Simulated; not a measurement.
SiC (zinc blende; 3C polytype), cell Si32C32, begun in the crystal structure [in the run: it stayed crystalline; mean temperature 293 K (target 300 K)]; MD at a mean temperature of 293 K and a mean pressure of 0.1 GPa, 1.4 ps sampled (in preparation the cell's shape was held), k-points: Γ only, no spin polarisation or spin-orbit coupling.

Prepared at the same level. Nuclei are classical, so zero-point motion is missing. On the run's last frame a denser k-mesh moved the forces by 0.028 eV/Å rms, the static pressure by -0.18 GPa and the free energy by -61 meV/atom, which is about how far such values are converged. Warnings of the run: stress scf threshold loose, symmetry auto disabled.

Problem. What is the computed Kohn-Sham gap at the supercell's Γ point, along the run; Si-C-Si angle; C-Si-C angle; coordination of Si (bonds up to C-Si 2.62 Å); coordination of C (bonds up to C-Si 2.62 Å) (r2SCAN run with an electronic-structure code)?

Solution. 
The Kohn-Sham gap at the supercell's Γ point, along the run is mean 1.47 eV, spread 0.03, from 1.39 to 1.56 eV, the Si-C-Si angle is mean 109°, spread 3°, most frequent near 110° and the C-Si-C angle comes out as mean 109°, spread 2°, most frequent near 110°. The coordination of Si (bonds up to C-Si 2.62 Å) is 4.00 (4-fold 100 %). The coordination of C (bonds up to C-Si 2.62 Å) is 4.00 (4-fold 100 %).
